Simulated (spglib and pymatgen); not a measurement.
# TbMn12 in I4/mmm

```cif
data_Mn24Tb2
_chemical_formula_sum 'Tb2 Mn24'
_space_group_name_H-M_alt 'I4/mmm'
_space_group_IT_number 139
_space_group_name_Hall '-I 4 2'
_cell_length_a 8.34577
_cell_length_b 8.34577
_cell_length_c 4.63804
_cell_angle_alpha 90.000
_cell_angle_beta 90.000
_cell_angle_gamma 90.000
loop_
_atom_site_label
_atom_site_type_symbol
_atom_site_symmetry_multiplicity
_atom_site_Wyckoff_symbol
_atom_site_fract_x
_atom_site_fract_y
_atom_site_fract_z
_atom_site_occupancy
Tb1 Tb 2 a 0.00000 0.00000 0.00000 1
Mn1 Mn 8 f 0.25000 0.25000 0.25000 1
Mn2 Mn 8 i 0.00000 0.36137 0.00000 1
Mn3 Mn 8 j 0.00000 0.22876 0.50000 1
```

Problem. How many optical modes are there at Γ, of which symmetry, and which show in IR and Raman spectra?

Solution. Point group 4/mmm, 13 atoms in the primitive cell, 39 modes. Γ = 2A1g + 2A2g + 2B1g + 2B2g + 2Eg + A1u + 5A2u + 2B1u + 3B2u + 8Eu. Acoustic: A2u + Eu. IR active: 4A2u + 7Eu. Raman active: 2A1g + 2B1g + 2B2g + 2Eg. Silent: 2A2g + A1u + 2B1u + 3B2u. (Labels as in phonopy's character tables, standard setting.)

Problem. State what symmetry allows for the dielectric, piezoelectric and elastic tensors.

Solution. 
| Item | Value |
|---|---|
| Point group | 4/mmm |
| Centre of inversion | yes |
| Chiral (Sohncke) group | no |
| Spontaneous polarisation | forbidden |
| Dielectric tensor | 2 independent; non-zero ε11, ε22, ε33 |
| Piezoelectric tensor | all zero |
| Elastic tensor | 6 independent; non-zero C11, C12, C13, C22, C23, C33, C44, C55, C66 |

(Cartesian frame: a along x, b in the xy plane; Voigt indices.)

Structure: Materials Project mp-972084, relaxed with DFT. (spglib and pymatgen; tolerance 0.01 Å.)
